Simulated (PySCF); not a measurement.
Gas-phase reaction: SiO2 + H2O2 = H2SiO + 3 O

Computed with PySCF and rigid-rotor harmonic-oscillator thermochemistry at 1 bar. † marks an energy on the PBE0/def2-TZVP geometry and frequencies; other levels use their own. MP2 and CCSD(T) freeze the core. 6-31G* has spherical d functions here. Open shells (unrestricted): O (multiplicity 3); the rest are closed-shell singlets. Spin-orbit splitting is ignored; it lowers the true energy and changes the entropy of O. B3LYP is the form with VWN-RPA correlation. H2SiO: computed as isolated molecules; such fragments, hydroxides, amides, oligomers or adducts are transient or little studied in the gas. MP2 isn't extrapolated to the basis-set limit. CCSD(T) isn't extrapolated to the basis-set limit. Warning, large T1 diagnostic: H2SiO, SiO2 (CCSD(T)/def2-TZVPP†).

```tsv
level	ΔH°(298 K), kJ
B3LYP/6-31G*	969
CCSD(T)/def2-TZVPP†	___
M06-2X/def2-TZVP†	1042
MP2/def2-TZVPP†	___
PBE0/def2-SVP†	___
PBE0/def2-TZVP	1019
LDA/def2-TZVP†	___
ωB97X-V/def2-TZVP†	1030
```

**Question.** What belongs in the gaps?

**Answer.** 
- CCSD(T)/def2-TZVPP†, ΔH°(298 K), kJ: 995
- MP2/def2-TZVPP†, ΔH°(298 K), kJ: 1104
- PBE0/def2-SVP†, ΔH°(298 K), kJ: 994
- LDA/def2-TZVP†, ΔH°(298 K), kJ: 1408
